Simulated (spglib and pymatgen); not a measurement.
```
KNaS2O7
1.0
    5.98787     0.00000     0.00000
   -0.56318     7.32589     0.00000
   -0.01673    -1.52072     7.44290
K Na S O
2 2 4 14
Direct
  0.22550   0.77670   0.43130
  0.77450   0.22330   0.56870
  0.20810   0.64430   0.89790
  0.79190   0.35570   0.10210
  0.71630   0.72510   0.69740
  0.28370   0.27490   0.30260
  0.72430   0.82610   0.09810
  0.27570   0.17390   0.90190
  0.73880   0.87630   0.89260
  0.26120   0.12370   0.10740
  0.50020   0.26130   0.88750
  0.49980   0.73870   0.11250
  0.90080   0.69950   0.10750
  0.09920   0.30050   0.89250
  0.50320   0.37640   0.30730
  0.49680   0.62360   0.69270
  0.09750   0.39370   0.30550
  0.90250   0.60630   0.69450
  0.26020   0.14900   0.42810
  0.73980   0.85100   0.57190
  0.23200   0.98810   0.79470
  0.76800   0.01190   0.20530
```

Question: Give the reciprocal lattice vectors (with 2π) and the volume of the Brillouin zone.

Answer: rows in 1/Å:
```
1.0493  0.0807  0.0188
0.0000  0.8577  0.1752
0.0000  0.0000  0.8442
```

Zone volume 0.7597 Å⁻³.

Question: How many irreducible k-points remain of a Γ-centred 6×6×6 mesh, with time reversal?

Answer: 112 of 216.

Structure: Materials Project mp-555576, relaxed with DFT. Worked out with spglib and pymatgen to 0.01 Å.
